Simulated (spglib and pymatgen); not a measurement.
**Bi6As4PbO20 structure problem**

Input:

```cif
data_As4Bi6O20Pb
_chemical_formula_sum 'Bi6 As4 Pb1 O20'
_space_group_name_H-M_alt 'P 1'
_space_group_IT_number 1
_cell_length_a 7.20125
_cell_length_b 7.99432
_cell_length_c 9.50705
_cell_angle_alpha 106.757
_cell_angle_beta 93.783
_cell_angle_gamma 111.983
loop_
_space_group_symop_operation_xyz
  'x, y, z'
loop_
_atom_site_label
_atom_site_type_symbol
_atom_site_fract_x
_atom_site_fract_y
_atom_site_fract_z
_atom_site_occupancy
Bi1 Bi 0.33610 0.12200 0.51450 1
Bi2 Bi 0.66390 0.87800 0.48550 1
Bi3 Bi 0.43990 0.79910 0.08530 1
Bi4 Bi 0.56010 0.20090 0.91470 1
Bi5 Bi 0.80180 0.29320 0.32420 1
Bi6 Bi 0.19820 0.70680 0.67580 1
As1 As 0.04740 0.27330 0.75890 1
As2 As 0.95260 0.72670 0.24110 1
As3 As 0.34940 0.40150 0.25730 1
As4 As 0.65060 0.59850 0.74270 1
Pb1 Pb 0.00000 0.00000 0.00000 1
O1 O 0.11690 0.25100 0.27990 1
O2 O 0.88310 0.74900 0.72010 1
O3 O 0.15080 0.51950 0.83690 1
O4 O 0.84920 0.48050 0.16310 1
O5 O 0.66740 0.09300 0.10090 1
O6 O 0.33260 0.90700 0.89910 1
O7 O 0.55230 0.02910 0.36410 1
O8 O 0.44770 0.97090 0.63590 1
O9 O 0.37170 0.63430 0.31020 1
O10 O 0.62830 0.36570 0.68980 1
O11 O 0.22760 0.17680 0.75500 1
O12 O 0.77240 0.82320 0.24500 1
O13 O 0.53960 0.38700 0.36720 1
O14 O 0.46040 0.61300 0.63280 1
O15 O 0.06200 0.80000 0.42840 1
O16 O 0.93800 0.20000 0.57160 1
O17 O 0.13050 0.83050 0.14420 1
O18 O 0.86950 0.16950 0.85580 1
O19 O 0.35190 0.31800 0.06910 1
O20 O 0.64810 0.68200 0.93090 1
```

Determine the space group and list the independent atoms.

Triclinic, point group -1, Pearson symbol aP31; the primitive cell holds 31 atoms. Sites, in one of the equivalent choices of origin:

Space group P-1 (No. 2); a = 7.2012 Å, b = 7.9943 Å, c = 9.5071 Å, α = 106.76°, β = 93.78°, γ = 111.98°

```json
[
 {"atom": "Bi", "site": "2i", "symmetry": "1", "x": "0.3361", "y": "0.1220", "z": "0.5145"},
 {"atom": "Bi", "site": "2i", "symmetry": "1", "x": "0.4399", "y": "0.7991", "z": "0.0853"},
 {"atom": "Bi", "site": "2i", "symmetry": "1", "x": "0.8018", "y": "0.2932", "z": "0.3242"},
 {"atom": "As", "site": "2i", "symmetry": "1", "x": "0.0474", "y": "0.2733", "z": "0.7589"},
 {"atom": "As", "site": "2i", "symmetry": "1", "x": "0.3494", "y": "0.4015", "z": "0.2573"},
 {"atom": "Pb", "site": "1a", "symmetry": "-1", "x": "0.0000", "y": "0.0000", "z": "0.0000"},
 {"atom": "O", "site": "2i", "symmetry": "1", "x": "0.1169", "y": "0.2510", "z": "0.2799"},
 {"atom": "O", "site": "2i", "symmetry": "1", "x": "0.8492", "y": "0.4805", "z": "0.1631"},
 {"atom": "O", "site": "2i", "symmetry": "1", "x": "0.6674", "y": "0.0930", "z": "0.1009"},
 {"atom": "O", "site": "2i", "symmetry": "1", "x": "0.5523", "y": "0.0291", "z": "0.3641"},
 {"atom": "O", "site": "2i", "symmetry": "1", "x": "0.3717", "y": "0.6343", "z": "0.3102"},
 {"atom": "O", "site": "2i", "symmetry": "1", "x": "0.2276", "y": "0.1768", "z": "0.7550"},
 {"atom": "O", "site": "2i", "symmetry": "1", "x": "0.5396", "y": "0.3870", "z": "0.3672"},
 {"atom": "O", "site": "2i", "symmetry": "1", "x": "0.0620", "y": "0.8000", "z": "0.4284"},
 {"atom": "O", "site": "2i", "symmetry": "1", "x": "0.1305", "y": "0.8305", "z": "0.1442"},
 {"atom": "O", "site": "2i", "symmetry": "1", "x": "0.3519", "y": "0.3180", "z": "0.0691"}
]
```

Structure: Materials Project mp-1214311, relaxed with DFT. Worked out with spglib and pymatgen to 0.01 Å.
